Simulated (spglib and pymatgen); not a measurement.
# Lu3In in P6₃/mmc

Space group P6₃/mmc (No. 194); a = 6.682 Å, b = 6.682 Å, c = 5.482 Å, α = 90.00°, β = 90.00°, γ = 120.00°

```json
[
 {"atom": "Lu", "site": "6h", "symmetry": "mm2", "x": "0.1694", "y": "0.3387", "z": "0.2500"},
 {"atom": "In", "site": "2d", "symmetry": "-6m2", "x": "0.6667", "y": "0.3333", "z": "0.2500"}
]
```

All Lu atoms are moved by 0.15 Å along [100], the rest is kept.

Q: What space group results, and how do the sites split?

A: Orthorhombic, point group mm2 (order 4, from 24), Pearson symbol oS16. Sites in one of the equivalent settings:

Space group Ama2 (No. 40); a = 5.482 Å, b = 11.574 Å, c = 6.682 Å, α = 90.00°, β = 90.00°, γ = 90.00°

```csv
atom,site,symmetry,x,y,z
Lu,4b,m..,0.7500,0.1694,0.0224
Lu,4b,m..,0.2500,0.0847,0.7684
Lu,4b,m..,0.2500,0.0847,0.2765
In,4b,m..,0.2500,0.3333,0.0000
```

Coordinates from mp-1185478 of the Materials Project (computed, not measured). Worked out with spglib and pymatgen to 0.01 Å.
